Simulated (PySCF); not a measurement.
Gas-phase reaction: AlCl₂NH₂ + 2 AlH₂Cl ⇌ AlH₃.NH₃ + 2 AlCl + 2 Cl

Method: PySCF energies plus ideal-gas RRHO corrections (1 bar). † marks an energy on the PBE0/def2-TZVP geometry and frequencies; other levels use their own. CCSD(T) freezes the core. 6-31G* has spherical d functions here. Open shells (unrestricted): Cl (multiplicity 2, electronic degeneracy 6); the rest are closed-shell singlets. Spin-orbit splitting is ignored; it lowers the true energy and changes the entropy of Cl. B3LYP is the form with VWN-RPA correlation. Adducts (AlH₃.NH₃) have no counterpoise correction, and HF, PBE, BLYP, B3LYP and PBE0 lack dispersion. AlCl₂NH₂, AlH₂Cl, AlH₃.NH₃: computed as isolated molecules; such fragments, hydroxides, amides, oligomers or adducts are transient or little studied in the gas. CCSD(T) isn't extrapolated to the basis-set limit; its ΔH°(298 K) is 755.5 kJ in def2-SVP and 808.7 kJ in def2-TZVPP. The harmonic model lacks anharmonicity and excited electronic states, which grow with temperature; levels with a mode under 35 cm⁻¹ are left out.

```json
[
 {"level": "B3LYP/6-31G*", "ΔE electronic, kJ": "737", "ΔH°(298 K), kJ": "751", "ΔS°(298 K), J/K": "233", "ΔG°(1000 K), kJ": "520"},
 {"level": "B3LYP/def2-TZVP†", "ΔE electronic, kJ": "781", "ΔH°(298 K), kJ": "794", "ΔS°(298 K), J/K": "233", "ΔG°(1000 K), kJ": "562"},
 {"level": "BLYP/def2-TZVP†", "ΔE electronic, kJ": "759", "ΔH°(298 K), kJ": "772", "ΔS°(298 K), J/K": "233", "ΔG°(1000 K), kJ": "541"},
 {"level": "CCSD(T)/def2-SVP†", "ΔE electronic, kJ": "742", "ΔH°(298 K), kJ": "755", "ΔS°(298 K), J/K": "233", "ΔG°(1000 K), kJ": "524"},
 {"level": "HF/def2-TZVP†", "ΔE electronic, kJ": "683", "ΔH°(298 K), kJ": "696", "ΔS°(298 K), J/K": "233", "ΔG°(1000 K), kJ": "465"},
 {"level": "PBE0/def2-TZVP", "ΔE electronic, kJ": "813", "ΔH°(298 K), kJ": "826", "ΔS°(298 K), J/K": "233", "ΔG°(1000 K), kJ": "595"},
 {"level": "r2SCAN/def2-TZVP†", "ΔE electronic, kJ": "861", "ΔH°(298 K), kJ": "874", "ΔS°(298 K), J/K": "233", "ΔG°(1000 K), kJ": "643"},
 {"level": "ωB97M-V/def2-TZVP†", "ΔE electronic, kJ": "812", "ΔH°(298 K), kJ": "826", "ΔS°(298 K), J/K": "233", "ΔG°(1000 K), kJ": "594"},
 {"level": "ωB97X-V/def2-TZVP†", "ΔE electronic, kJ": "841", "ΔH°(298 K), kJ": "854", "ΔS°(298 K), J/K": "233", "ΔG°(1000 K), kJ": "623"}
]
```
ΔH° is lowest at HF/def2-TZVP† and highest at r2SCAN/def2-TZVP†. No reference value is set beside these.
